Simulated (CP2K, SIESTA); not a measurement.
A SIESTA input for a self-consistent single point of Li3Tl (P1, 4 atoms in the cell) (DFT, GGA PBEsol, numerical atomic orbitals DZP, PseudoDojo PBEsol standard norm-conserving potentials (rewritten from UPF to PSML)):

```
# files in the folder: Li.psml Tl.psml (PseudoDojo PBEsol standard)
SystemName  Li3Tl
SystemLabel Li3Tl

NumberOfAtoms                4
NumberOfSpecies              2
%block ChemicalSpeciesLabel
  1 3 Li
  2 81 Tl
%endblock ChemicalSpeciesLabel
LatticeConstant              4.678134 Ang
%block LatticeVectors
     0.000000000    0.707106722    0.707106722
     0.707106722    0.000000000    0.707106722
     0.707106722    0.707106722    0.000000000
%endblock LatticeVectors
AtomicCoordinatesFormat      Ang
%block AtomicCoordinatesAndAtomicSpecies
     4.868331685    5.007509953    4.921645754  1
     1.682332278    1.662805508    1.671194444  1
     3.306180176    3.275323712    3.301787232  1
     0.066975861   -0.021822480    0.029189263  2
%endblock AtomicCoordinatesAndAtomicSpecies

XC.functional                GGA
XC.authors                   PBEsol
PAO.BasisSize                DZP
PAO.EnergyShift              0.01 Ry
PAO.Polarization.NonPerturbative true
MeshCutoff                   300 Ry
%block kgrid.MonkhorstPack
    6   0   0  0.0
    0   6   0  0.0
    0   0   6  0.0
%endblock kgrid.MonkhorstPack
OccupationFunction           FD
ElectronicTemperature        0.1 eV

MaxSCFIterations             150
SCF.Mixer.Method             Pulay
SCF.Mixer.Weight             0.1
SCF.Mixer.History            6
SCF.DM.Tolerance             1.0E-04
Diag.ParallelOverK           true
WriteForces                  true
```

Give the CP2K input for the same structure, mesh, smearing and functional.

One input that does it (others would too):

```
&GLOBAL
  PROJECT li3tl
  RUN_TYPE ENERGY_FORCE
  PRINT_LEVEL MEDIUM
&END GLOBAL
&FORCE_EVAL
  METHOD Quickstep
  STRESS_TENSOR ANALYTICAL
  &DFT
    BASIS_SET_FILE_NAME BASIS_MOLOPT
    POTENTIAL_FILE_NAME GTH_POTENTIALS
    &QS
      METHOD GPW
      EPS_DEFAULT 1E-11
    &END QS
    &MGRID
      CUTOFF 500
      REL_CUTOFF 50
      NGRIDS 5
    &END MGRID
    &SCF
      SCF_GUESS ATOMIC
      EPS_SCF 1E-6
      MAX_SCF 100
      ADDED_MOS 5
      &DIAGONALIZATION
        ALGORITHM STANDARD
      &END DIAGONALIZATION
      &MIXING
        METHOD BROYDEN_MIXING
        ALPHA 0.3
        NBUFFER 8
      &END MIXING
      &SMEAR ON
        METHOD FERMI_DIRAC
        ELECTRONIC_TEMPERATURE [K] 1160.45
      &END SMEAR
    &END SCF
    &KPOINTS
      SCHEME MACDONALD 6 6 6 0.08333333333 0.08333333333 0.08333333333
    &END KPOINTS
    &XC
      &XC_FUNCTIONAL
        &PBE
          PARAMETRIZATION PBESOL
        &END PBE
      &END XC_FUNCTIONAL
    &END XC
    &PRINT
      &MO
        EIGENVALUES T
        OCCUPATION_NUMBERS T
        NDIGITS 8
        FILENAME mo
        &EACH
          QS_SCF 0
        &END EACH
        ADD_LAST NUMERIC
      &END MO
      &MULLIKEN ON
      &END MULLIKEN
    &END PRINT
  &END DFT
  &SUBSYS
    &CELL
      A 4.67813400 0.00000000 0.00000000
      B 2.33906700 4.05138300 0.00000000
      C 2.33906700 1.35046100 3.81968000
      PERIODIC XYZ
    &END CELL
    &COORD
      SCALED
      Li       0.76495100     0.72287700     0.74883400
      Li       0.24965200     0.25555500     0.25301900
      Li       0.49440600     0.50373400     0.49573400
      Tl      -0.00901000     0.01783400     0.00241300
    &END COORD
    &KIND Li
      BASIS_SET DZVP-MOLOPT-SR-GTH-q3
      POTENTIAL GTH-PBE-q3
    &END KIND
    &KIND Tl
      BASIS_SET DZVP-MOLOPT-SR-GTH-q13
      POTENTIAL GTH-PBE-q13
    &END KIND
  &END SUBSYS
  &PRINT
    &FORCES ON
    &END FORCES
    &STRESS_TENSOR ON
    &END STRESS_TENSOR
  &END PRINT
&END FORCE_EVAL
```

Basis, cutoffs, solver keys and any potentials are the target program's own. This input uses DFT PBEsol, GPW, DZVP-MOLOPT-SR-GTH basis, GTH-PBE potentials (GTH_POTENTIALS).

The starting cell comes from a database of computed structures (which also holds hypothetical and non-ambient phases and stackings), without a prior relaxation at this level. For this run, on top of that: atoms moved at random.
